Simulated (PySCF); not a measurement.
Gas-phase reaction: 2 CH4 + 5 C2H2 (acetylene) ⇌ 6 C2H3 (vinyl)

Energies from PySCF (xtb for GFN2), thermal terms from the rigid-rotor harmonic-oscillator model, ideal gas at 1 bar. 'Table' is the NASA 1993 thermochemical table (part measured, part estimated). † marks an energy on the PBE0/def2-TZVP geometry and frequencies; other levels use their own. Open shells (unrestricted): C2H3 (vinyl) (multiplicity 2); the rest are closed-shell singlets. GFN2 has no spin-polarisation term. For this reaction the table lies outside the span of B3LYP, M06-2X, PBE0, r2SCAN, ωB97M-V, ωB97X-V in their largest bases here; which side is off was not settled. The harmonic model lacks anharmonicity and excited electronic states, which grow with temperature; levels with a mode under 35 cm⁻¹ are left out. The table's entry may be an old estimate for C2H3 (vinyl) (not checked at source).

log10 K (1 bar standard state):

| T (K) | table | GFN2-xTB | PBE0/def2-QZVP† | PBE0/def2-SVP† | LDA/def2-TZVP† |
|---|---|---|---|---|---|
| 500 | -83.1 | -107.6 | -66.1 | -62.2 | -74.7 |
| 600 | -69.2 | -89.5 | -54.9 | -51.7 | -62.1 |
| 1000 | -41.4 | -53.4 | -32.7 | -30.8 | -37.0 |
| 1800 | -23.1 | -29.3 | -17.8 | -16.8 | -20.2 |
| 2500 | -16.7 | -20.8 | -12.6 | -11.9 | -14.4 |
Ten kJ in ΔG° is worth 1.04 decades in K at 500 K and 0.21 at 2500 K.
